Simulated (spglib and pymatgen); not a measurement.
```
Eu3Ga2
1.0
    4.28500    -4.18256     0.00000
    4.28500     4.18256     0.00000
   -2.62599     0.00000     8.03835
Eu Ga
6 4
Cartesian
  3.47960  -0.31110   7.81649
  2.46441   0.31110   0.22186
  1.15142  -0.31110   4.24103
  4.79259   0.31110   3.79732
  2.31551   2.71657   6.02876
  3.62850  -2.71657   2.00959
  4.66127   2.40807   1.30864
  1.28274  -2.40807   6.72971
  2.59574   2.40807   2.71053
  3.34828  -2.40807   5.32782
```

Question: Compute the reciprocal basis b1, b2, b3 (a_i·b_j = 2π δ_ij).

Answer: rows in 1/Å:
```
 0.7332  -0.7511   0.2395
 0.7332   0.7511   0.2395
 0.0000   0.0000   0.7817
```

Zone volume 0.8609 Å⁻³.

Question: How many irreducible k-points remain of a Γ-centred 4×4×4 mesh, with time reversal?

Answer: 24 of 64.

Coordinates from mp-672286 of the Materials Project (computed, not measured). Analysis: spglib and pymatgen, 0.01 Å.
